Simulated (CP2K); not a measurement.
Band structure of LaPdO4 (P1, 6 atoms in the cell).

```yaml
crystal:
  lattice:
    - [6.40404, 0.00000, 0.00000]
    - [5.24215, 3.67854, 0.00000]
    - [5.24215, 1.65577, 3.28483]
  atoms:
    - { symbol: La, position: [0.99996, 0.99892, 0.99809] }
    - { symbol: Pd, position: [0.47987, 0.52028, 0.50575] }
    - { symbol: O, position: [0.59930, 0.62371, 0.60976] }
    - { symbol: O, position: [0.40435, 0.37298, 0.39104] }
    - { symbol: O, position: [0.14275, 0.17442, 0.14603] }
    - { symbol: O, position: [0.87378, 0.80970, 0.84933] }
```

Level of theory: PBEsol, GPW, DZVP-MOLOPT-SR-GTH basis, GTH-PBE potentials (GTH_POTENTIALS) run with CP2K.

Settings: CUTOFF = 500 Ry; REL_CUTOFF = 40 Ry; SMEAR/METHOD = GAUSSIAN; SIGMA = 0.272 eV; KPOINTS/SCHEME = MONKHORST-PACK 5 5 5; XC_FUNCTIONAL = PBE:PBESOL; La/BASIS_SET = DZVP-MOLOPT-SR-GTH; La/POTENTIAL = GTH-PBE-q11; Pd/BASIS_SET = DZVP-MOLOPT-SR-GTH; Pd/POTENTIAL = GTH-PBE-q18; O/BASIS_SET = DZVP-MOLOPT-SR-GTH; O/POTENTIAL = GTH-PBE-q6; METHOD = GPW; EPS_DEFAULT = 1e-11.

The starting cell comes from a database of computed structures (which also holds hypothetical and non-ambient phases and stackings), without a prior relaxation at this level. Its atoms were displaced at random from the sites of space group no. 166. Spin polarisation is off; with an odd number of electrons in the cell that forces a metal, and a magnetic state may lie lower. Values carry the incompleteness of an atom-centred basis. The potentials were made for another functional than the one used.

Levels in eV from the Fermi level, bands 24 to 29:
```
point     24     25     26     27    28    29
-----  -----  -----  -----  -----  ----  ----
Γ      -1.19  -0.88  -0.33   0.22  0.30  1.00
L      -0.99  -0.72  -0.33  -0.14  1.42  2.01
Z      -0.56  -0.24  -0.22   0.28  0.74  1.02
F      -1.08  -1.00  -0.76  -0.72  1.50  1.77
P1     -1.16  -0.72  -0.61  -0.50  1.50  1.82
P      -1.18  -0.64  -0.60  -0.54  1.40  1.83
```

Bands cross the Fermi level along this path, so the cell is metallic at this level.

Higher empty bands are left out: an atom-centred basis made for the valence describes them poorly.
